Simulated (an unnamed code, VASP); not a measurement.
# Cross-check of AlTe (Al2Te2 bilayer, AA') between VASP and the unnamed code, part 2 of 2

Wanted: the spread between two codes on one cell, functional and k mesh. Of the first pair: The structure shown is the start of the unnamed-code relaxation below; VASP solves that cell, so the two are compared at the walk's first step.

VASP 6.6.1 and the unnamed code.

So far: The structure; the unnamed code: relaxation, LDA.

## (3) VASP: single point, LDA, start cell, pair 1

Level of this step: LDA; plane waves and PAW (Te, Al) (VASP).

The same cell, functional (in two slightly different forms), mesh and smearing now go to VASP, with its own data sets.

Lines of VASP's logs that name or quote its potential files are left out.

Input file INCAR:

```
SYSTEM = AlTe
PREC = Accurate
ENCUT = 400
EDIFF = 1E-06
NELM = 120
ISMEAR = -1
SIGMA = 0.05
LREAL = .FALSE.
ALGO = Normal
GGA = CA
NBANDS = 26
LORBIT = 11
LWAVE = .FALSE.
LCHARG = .FALSE.
ISIF = 2
LDIPOL = .TRUE.
IDIPOL = 3
DIPOL = 0.5 0.5 0.5
LVHAR = .TRUE.
LASPH = .TRUE.
GGA_COMPAT = .FALSE.
EFERMI = MIDGAP
NELMDL = -8
KPAR = 2
```

Input file POSCAR:

```
AlTe
1.0
    4.0872000000      0.0000000000      0.0000000000
   -2.0436000000      3.5396190000      0.0000000000
    0.0000000000      0.0000000000     56.3936780000
Te Al
4 4
Direct
    0.3333333333      0.6666666667      0.3874547782
    0.3333333333      0.6666666667      0.4707414012
    0.0000000000      0.0000000000      0.5292585988
    0.0000000000      0.0000000000      0.6125452218
    0.0000000000      0.0000000000      0.4076417750
    0.0000000000      0.0000000000      0.4505543866
    0.3333333333      0.6666666667      0.5494455957
    0.3333333333      0.6666666667      0.5923582072
```

Input file KPOINTS:

```
Automatic mesh
0
Gamma
12 12 1
0 0 0
```

The projector-augmented-wave data sets are Te and Al (LDA family, release 64).

Command:

```
$ mpirun -np 2 vasp_std
```

Numbers of over 12 decimals in the logs are rounded to 6 here.

The log of the run:

```text
[banner, memory and clock lines left out]
running    2 mpi-ranks, on    1 nodes
 distrk:  each k-point on    1 cores,    2 groups
 distr:  one band on    1 cores,    1 groups

 POSCAR found type information on POSCAR TeAl
 POSCAR found :  2 types and       8 ions
 LDA part: xc-table for (Slater(with rela. corr.)+CA(PZ))
 , standard interpolation
|                                                                             |
|           W    W    AA    RRRRR   N    N  II  N    N   GGGG   !!!           |
|           W    W   A  A   R    R  NN   N  II  NN   N  G    G  !!!           |
|           W    W  A    A  R    R  N N  N  II  N N  N  G       !!!           |
|           W WW W  AAAAAA  RRRRR   N  N N  II  N  N N  G  GGG   !            |
|           WW  WW  A    A  R   R   N   NN  II  N   NN  G    G                |
|           W    W  A    A  R    R  N    N  II  N    N   GGGG   !!!           |
|                                                                             |
|     One of the lattice vectors is very long (>50 A), but AMIN is rather     |
|     large. This can spoil convergence since charge sloshing might occur     |
|     along the long lattice vector. If problems with convergence are         |
|     observed, try to decrease AMIN to a smaller value (e.g. 0.01).          |
|     Note: This warning only applies if the self-consistency cycle is        |
|     used.                                                                   |
|                                                                             |

 POSCAR, INCAR and KPOINTS ok, starting setup
 FFT: planning ... GRIDC
 FFT: planning ... GRID_SOFT
 FFT: planning ... GRID
 WAVECAR not read
 entering main loop
       N       E                     dE             d eps       ncg     rms          rms(c)
DAV:   1     0.214200697421E+03    0.21420E+03   -0.87621E+03   988   0.750E+02
DAV:   2    -0.792304826822E+01   -0.22212E+03   -0.21280E+03  1540   0.149E+02
DAV:   3    -0.336627604723E+02   -0.25740E+02   -0.25562E+02  1188   0.558E+01
DAV:   4    -0.347662016172E+02   -0.11034E+01   -0.11010E+01  1496   0.142E+01
DAV:   5    -0.348013638070E+02   -0.35162E-01   -0.35150E-01  1390   0.283E+00
DAV:   6    -0.348028066460E+02   -0.14428E-02   -0.14427E-02  1574   0.505E-01
DAV:   7    -0.348028517111E+02   -0.45065E-04   -0.45063E-04  1420   0.888E-02
DAV:   8    -0.348028541156E+02   -0.24045E-05   -0.24042E-05  1454   0.166E-02    0.112E+01
DAV:   9    -0.342900761064E+02    0.51278E+00   -0.42467E-01  1060   0.246E+00    0.625E+00
DAV:  10    -0.340809433648E+02    0.20913E+00   -0.68150E-01  1174   0.293E+00    0.986E-01
DAV:  11    -0.340845418035E+02   -0.35984E-02   -0.55937E-02  1222   0.961E-01    0.615E-01
DAV:  12    -0.340837266542E+02    0.81515E-03   -0.33004E-03  1366   0.266E-01    0.252E-01
DAV:  13    -0.340834677201E+02    0.25893E-03   -0.40738E-03  1164   0.245E-01    0.110E-01
DAV:  14    -0.340835275422E+02   -0.59822E-04   -0.40768E-04  1274   0.846E-02    0.966E-02
[...]
DAV:  19    -0.340840841452E+02   -0.10041E-03   -0.80528E-06   978   0.810E-03    0.879E-03
DAV:  20    -0.340841812050E+02   -0.97060E-04   -0.11296E-05  1038   0.840E-03    0.135E-02
DAV:  21    -0.340842223691E+02   -0.41164E-04   -0.23221E-06   982   0.397E-03    0.486E-03
DAV:  22    -0.340842415586E+02   -0.19190E-04   -0.42060E-07   874   0.222E-03    0.174E-03
DAV:  23    -0.340842489043E+02   -0.73457E-05   -0.11680E-07   664   0.135E-03    0.345E-03
DAV:  24    -0.340842644969E+02   -0.15593E-04   -0.32510E-07   746   0.150E-03    0.535E-03
DAV:  25    -0.340842658788E+02   -0.13819E-05   -0.60915E-08   750   0.845E-04    0.352E-03
DAV:  26    -0.340842667940E+02   -0.91525E-06   -0.32595E-08   566   0.709E-04
   1 F= -.34084267E+02 E0= -.34084241E+02  d E =-.521206E-04
```

From OUTCAR (step 3):

```text
ion  position               nearest neighbor table
   1  0.333  0.667  0.387-   5 2.62   5 2.62   5 2.62
   2  0.333  0.667  0.471-   6 2.62   6 2.62   6 2.62
   3  0.000  0.000  0.529-   7 2.62   7 2.62   7 2.62
   4  0.000  0.000  0.613-   8 2.62   8 2.62   8 2.62
   5  0.000  0.000  0.408-   6 2.42   1 2.62   1 2.62   1 2.62
   6  0.000  0.000  0.451-   5 2.42   2 2.62   2 2.62   2 2.62
   7  0.333  0.667  0.549-   8 2.42   3 2.62   3 2.62   3 2.62
   8  0.333  0.667  0.592-   7 2.42   4 2.62   4 2.62   4 2.62

  LATTYP: Found a hexagonal cell.
 ALAT       =     4.0872000000
 C/A-ratio  =    13.7976311411

 Subroutine GETGRP returns: Found 12 space group operations
 (whereof  6 operations were pure point group operations)

The static configuration has the point symmetry C_3v.
 The point group associated with its full space group is D_3d.

 Found     19 irreducible k-points:

   k-points           NKPTS =     19   k-points in BZ     NKDIM =     19   number of bands    NBANDS=     26

   dimension x,y,z NGX =    28 NGY =   28 NGZ =  378
   dimension x,y,z NGXF=    56 NGYF=   56 NGZF=  756

   ENCUT  =  400.0 eV  29.40 Ry    5.42 a.u.   6.67  6.67 91.96*2*pi/ulx,y,z

   NELECT =      36.0000    total number of electrons

 k-points in reciprocal lattice and weights: Automatic mesh
   0.00000000  0.00000000  0.00000000       0.007
   0.08333333  0.00000000  0.00000000       0.042
   0.16666667  0.00000000  0.00000000       0.042
   0.25000000  0.00000000  0.00000000       0.042
   0.33333333  0.00000000  0.00000000       0.042
   0.41666667  0.00000000  0.00000000       0.042
   0.50000000  0.00000000  0.00000000       0.021
   0.08333333  0.08333333  0.00000000       0.042
   0.16666667  0.08333333  0.00000000       0.083
[...]
0.33333333  0.25000000  0.00000000       0.083
   0.33333333  0.33333333  0.00000000       0.014

 dipolmoment           0.000000      0.000000      0.000008 electrons x Angstroem

 average (electrostatic) potential at core
       1 -97.1846       2 -97.2210       3 -97.2210       4 -97.1845       5 -80.8051
       6 -80.8150       7 -80.8150       8 -80.8050

 E-fermi :  -1.6694

 k-point     1 :       0.0000    0.0000    0.0000
  band No.  band energies     occupation
    ...
     14      -3.5108      2.00000
     15      -3.4351      2.00000
     16      -3.4351      2.00000
     17      -2.9665      2.00000
     18      -2.0870      1.99953
     19      -0.4903      0.00000
     20      -0.4280      0.00000
     21      -0.1976      0.00000
     22      -0.1078      0.00000
     23       0.6028      0.00000
    ...

 k-point     2 :       0.0833    0.0000    0.0000
  band No.  band energies     occupation
    ...
     14      -3.7503      2.00000
     15      -3.6185      2.00000
     16      -3.5342      2.00000
     17      -2.7611      2.00000
     18      -2.0454      1.99891
     19      -0.0864      0.00000
     20      -0.0223      0.00000
     21       0.1104      0.00000
     22       0.1745      0.00000
     23       0.5168      0.00000
    ...

 k-point     3 :       0.1667    0.0000    0.0000
  band No.  band energies     occupation
    ...
     14      -4.0258      2.00000
     15      -3.8801      2.00000
     16      -3.7804      2.00000
     17      -2.6775      2.00000
     18      -2.2118      1.99996
     19      -0.3710      0.00000
     20      -0.1733      0.00000
     21       0.3285      0.00000
     22       0.3731      0.00000
     23       1.1692      0.00000
    ...

  Total        1.5594500      1.5594500      8.1401801      0.0000000     -0.0000000      0.0000000
  in kB        3.0624514      3.0624514     15.9857041      0.0000000     -0.0000000      0.0000000
  external PRESSURE =       7.3702023 kB  Pullay stress =       0.0000000 kB

  energy-cutoff  :      400.00
  volume of cell :      815.85
      direct lattice vectors                 reciprocal lattice vectors
     4.087200000  0.000000000  0.000000000     0.244666275  0.141258141  0.000000000
    -2.043600000  3.539619000  0.000000000     0.000000000  0.282516282  0.000000000
     0.000000000  0.000000000 56.393678000     0.000000000  0.000000000  0.017732484

 POSITION                                       TOTAL-FORCE (eV/Angst)
 -----------------------------------------------------------------------------------
     -0.00000      2.35975     21.85000         0.000000     -0.000000     -0.709239
     -0.00000      2.35975     26.54684         0.000000      0.000000      0.682590
      0.00000      0.00000     29.84684         0.000000     -0.000000     -0.682590
      0.00000      0.00000     34.54368        -0.000000     -0.000000      0.709239
      0.00000      0.00000     22.98842         0.000000     -0.000000     -0.244584
      0.00000      0.00000     25.40842         0.000000      0.000000      0.203409
     -0.00000      2.35975     30.98526        -0.000000     -0.000000     -0.203409
     -0.00000      2.35975     33.40526         0.000000      0.000000      0.244584
 -----------------------------------------------------------------------------------
    total drift:                               -0.000000      0.000000      0.000174

  FREE ENERGIE OF THE ION-ELECTRON SYSTEM (eV)
  ---------------------------------------------------
  free  energy   TOTEN  =       -34.0842667940 eV

  energy  without entropy=      -34.0842146734  energy(sigma->0) =      -34.08424073

 vacuum level on the upper side and lower side of the slab         2.844         2.844

 total charge
# of ion       s       p       d       tot
------------------------------------------
    1        1.368   2.104   0.030   3.501
    2        1.370   2.099   0.032   3.501
    3        1.370   2.099   0.032   3.501
    4        1.368   2.104   0.030   3.501
    5        0.444   0.377   0.000   0.821
    6        0.444   0.378   0.000   0.822
    7        0.444   0.378   0.000   0.822
    8        0.444   0.377   0.000   0.821
--------------------------------------------------
tot          7.251   9.915   0.124  17.290

[... 3 further parts left out ...]
```

## (4) Side by side

Known differences besides the potentials themselves: the two LDA forms differ slightly; the unnamed code cuts the interaction across the vacuum, VASP repeats the sheet with a dipole correction (LDIPOL); the data sets hold 76 valence electrons in the unnamed code (on its default PAW (the set named soft_2) files) and 36 in VASP; the cutoff is 420 eV in the unnamed code and 400 eV in VASP; VASP's log shows a relativistic correction to its local exchange, the unnamed code's none. Total energies have different zeros and are not compared.

Forces (eV/Å; atoms numbered as in POSCAR):

```tsv
atom	unnamed code x, y, z	VASP x, y, z
Te1	0.000, 0.000, -0.676	0.000, 0.000, -0.709
Te2	0.000, 0.000, 0.648	0.000, 0.000, 0.683
Te3	0.000, 0.000, -0.648	0.000, 0.000, -0.683
Te4	0.000, 0.000, 0.676	0.000, 0.000, 0.709
Al5	0.000, 0.000, -0.260	0.000, 0.000, -0.245
Al6	0.000, 0.000, 0.219	0.000, 0.000, 0.203
Al7	0.000, 0.000, -0.219	0.000, 0.000, -0.203
Al8	0.000, 0.000, 0.260	0.000, 0.000, 0.245
```

The forces differ by 15 meV/Å r.m.s., which is 5.1 % of the r.m.s. force of 0.299 eV/Å (both taken over all components). Where the cell holds vacuum, a pressure given here is an average over it and none of the material.

## (5) the unnamed code: relaxation, LDA

This run makes the geometry at which the two programs are then compared.

The structure compared here is the end of the unnamed-code relaxation.

This is the run of step 2 again, met here at its other cell.

## (6) VASP: single point, LDA, relaxed cell, pair 2

The same cell, functional (in two slightly different forms), mesh and smearing now go to VASP, with its own data sets.

INCAR is that of step 3.

Input file POSCAR:

```
AlTe
1.0
    4.0225051397      0.0000000000      0.0000000000
   -2.0112525698      3.4835916378      0.0000000000
    0.0000000000      0.0000000000     56.3936775832
Te Al
4 4
Direct
    0.3333333333      0.6666666667      0.3795292638
    0.3333333333      0.6666666667      0.4699350672
    0.0000000000      0.0000000000      0.5300649328
    0.0000000000      0.0000000000      0.6204707362
    0.0000000000      0.0000000000      0.4021585547
    0.0000000000      0.0000000000      0.4472203745
    0.3333333333      0.6666666667      0.5527796255
    0.3333333333      0.6666666667      0.5978414453
```

KPOINTS is that of step 3.

Command:

```
$ mpirun -np 2 vasp_std
```

The log of the run:

```text
[banner, memory and clock lines left out]
running    2 mpi-ranks, on    1 nodes
[...]
LDA part: xc-table for (Slater(with rela. corr.)+CA(PZ))
 , standard interpolation
 [... a notice as in an earlier step ...]

 POSCAR, INCAR and KPOINTS ok, starting setup
[...]
entering main loop
       N       E                     dE             d eps       ncg     rms          rms(c)
DAV:   1     0.208257880966E+03    0.20826E+03   -0.89299E+03   996   0.755E+02
DAV:   2    -0.908849767851E+01   -0.21735E+03   -0.20804E+03  1550   0.149E+02
DAV:   3    -0.338481680729E+02   -0.24760E+02   -0.24586E+02  1192   0.545E+01
DAV:   4    -0.349073476621E+02   -0.10592E+01   -0.10568E+01  1514   0.138E+01
[...]
DAV:  25    -0.343900151046E+02   -0.24596E-05   -0.22524E-08   690   0.492E-04    0.541E-04
DAV:  26    -0.343900167532E+02   -0.16486E-05   -0.92679E-09   632   0.317E-04    0.123E-04
DAV:  27    -0.343900173690E+02   -0.61572E-06   -0.11554E-09   624   0.181E-04
   1 F= -.34390017E+02 E0= -.34390017E+02  d E =-.832071E-06
```

OUTCAR, selected parts (step 6):

```text
  Total        0.2737529      0.2737529      0.2477110      0.0000000      0.0000000      0.0000000
  in kB        0.5550281      0.5550281      0.5022289      0.0000000      0.0000000      0.0000000
  external PRESSURE =       0.5374284 kB  Pullay stress =       0.0000000 kB

 POSITION                                       TOTAL-FORCE (eV/Angst)
 -----------------------------------------------------------------------------------
     -0.00000      2.32239     21.40305         0.000000     -0.000000     -0.037967
     -0.00000      2.32239     26.50137        -0.000000      0.000000      0.038821
      0.00000      0.00000     29.89231         0.000000     -0.000000     -0.038821
      0.00000      0.00000     34.99063        -0.000000      0.000000      0.037967
      0.00000      0.00000     22.67920        -0.000000      0.000000      0.024239
      0.00000      0.00000     25.22040        -0.000000     -0.000000     -0.025700
     -0.00000      2.32239     31.17328         0.000000      0.000000      0.025700
     -0.00000      2.32239     33.71448         0.000000      0.000000     -0.024239
 -----------------------------------------------------------------------------------
    total drift:                                0.000000     -0.000000     -0.000038

  FREE ENERGIE OF THE ION-ELECTRON SYSTEM (eV)
  ---------------------------------------------------
  free  energy   TOTEN  =       -34.3900173690 eV

  energy  without entropy=      -34.3900165369  energy(sigma->0) =      -34.39001695

[... 1 part as in an earlier step ...]

[... 2 further parts left out ...]
[key lines of the parts left out:]
E-fermi :  -1.6445
```

## (7) Side by side

What differs besides the data sets and the points named for the pairs above, as far as they apply: the data sets hold 76 valence electrons in the unnamed code (on its default PAW (the set named soft_2) files) and 36 in VASP. Total energies have different zeros and are not compared.

The two programs side by side:

```tsv
quantity	unnamed code	VASP	difference
gap on the k mesh (eV)	1.217	1.201	+0.015
```

The largest component of a force difference here is 36 meV/Å. A gap on the mesh is an upper bound, since the band edges may lie between its points. Where the cell holds vacuum, a pressure given here is an average over it and none of the material.

## (8) Summary of results

| Property | Result |
| --- | --- |
| r.m.s. force difference (single point, LDA, start cell, pair 1) | 5.1 % of the r.m.s. force |
| r.m.s. force difference (single point, LDA, relaxed cell, pair 2) | 18 meV/Å |

What this shows: The r.m.s. force difference is 5.1 % of the r.m.s. force (single point, LDA, start cell, pair 1), beyond the 3 % picked in this series as the mark of a large difference. The data sets hold unlike numbers of valence electrons (76 in the unnamed code and 36 in VASP), so part of the differences may come from the potentials. What causes the difference of the single point, LDA, start cell, pair 1 pair stays open here. What causes the difference of the single point, LDA, relaxed cell, pair 2 pair stays open here. How closely two codes agree says nothing of how well the functional describes the real material.

[Lines on the potential files, build, host, timing and source positions are cut from VASP's logs without a mark.]

[Logs are printed without paths, hosts, clocks, repeated set-up lines and the standing remarks that a program may print on its own settings, such as how far it seeks lower states.]

[Hosts, paths, dates, database ids (printed as entryN), source tags and the programs' standing remarks are cut or masked in the printed files.]

[VASP runs that did not converge can be left out without a line of their own.]
